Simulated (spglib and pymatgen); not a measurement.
Film: LuAl, Pbcm (No. 57), a = 5.7179 Å, b = 11.1331 Å, c = 5.4925 Å, α = β = γ = 90.00°.

Substrate: Si, Fd-3m, origin choice 1 (No. 227), a = b = c = 5.4437 Å, α = β = γ = 90.00°; face (110).

Q: How well do low-index faces of LuAl match Si (110)? Give a small common cell within about 3 % in length and 1 % in angle.

A: Several could match; the one computed here: lattice matching after Zur and McGill, cells up to 250 Å², about 3 % in length and 1 % in angle, strain as put on the film; geometry alone, chemistry at the interface ignored.

| film face | film meshes | substrate meshes | area (Å²) | side 1 (Å) | side 2 (Å) | angle (°) | strain 1 (%) | strain 2 (%) |
|---|---|---|---|---|---|---|---|---|
| (100) | none | – | – | – | – | – | – | – |
| (010) | 2 | 3 | 62.9 | 5.44 | 11.55 | 90.0 | -0.9 | +1.0 |
| (001) | 2 | 6 | 125.7 | 10.89 | 11.55 | 90.0 | -2.2 | +1.0 |
| (110) | 3 | 10 | 209.5 | 5.44 | 38.49 | 90.0 | -0.9 | +2.5 |

Si: Structure: Materials Project mp-149, relaxed with DFT.

The structure is the DFT-relaxed one (GGA, GGA+U or r2SCAN) of Materials Project entry mp-16507. Worked out with spglib and pymatgen to 0.01 Å.
